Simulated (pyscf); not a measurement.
Structures and frequencies: ωB97X-D3(BJ)/def2-SVP in PySCF. Correlated levels are frozen-core, on RHF or UHF. ΔMP2 is the change of the MP2 total energy from the triple- to the quadruple-zeta basis.

Problem. Estimate the classical barrier height and the reaction energy of F–Al [singlet] + methane (CH₄) → H₃C–AlH–F at CCSD(T)/def2-TZVPP + ΔMP2(QZVPP). The step runs on the singlet surface, breaks C–H and forms Al–C, Al–H; take the separated reactants as zero.

Solution. ΔE‡ = 3.23 eV, ΔE = -0.44 eV. Zero-point energy shifts the barrier by -0.14 eV. It is an insertion, with an imaginary mode of 1667i cm⁻¹. One saddle was located; it need not be the lowest between these sides. One closed-shell reference is unstable to symmetry breaking; treat the single-reference values with care. The CCSD(T) − MP2 part came from the unnamed code, without density fitting, on the same reference.
